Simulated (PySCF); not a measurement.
Members of the series CXY, Y = H; each row names its spin state. Isolated molecules, 0 K electronic values unless said otherwise. One relaxed conformer stands for each flexible species; it need not be the lowest. Strings in code marks are SMILES.

Quantity: adiabatic spin-state energy, in kcal/mol.

Case: `[CH]S`: multiplicity 3 minus multiplicity 1. The other species in the difference include `S[CH]` (H–C–S–H torsion 0°) (neutral, multiplicity 1). Geometry of `[CH]S` (neutral, multiplicity 3, Å):

```xyz
4

C     -0.7394     0.1686     0.2744
S      0.7717     0.5995    -0.3020
H     -1.5537    -0.3699    -0.1991
H      1.5214    -0.3982     0.2267
```

Problem. What adiabatic spin-state energy does M06-2X/6-31G* // PBE0-D3(BJ)/def2-TZVP (PySCF) give?

Solution. 12.7 kcal/mol.
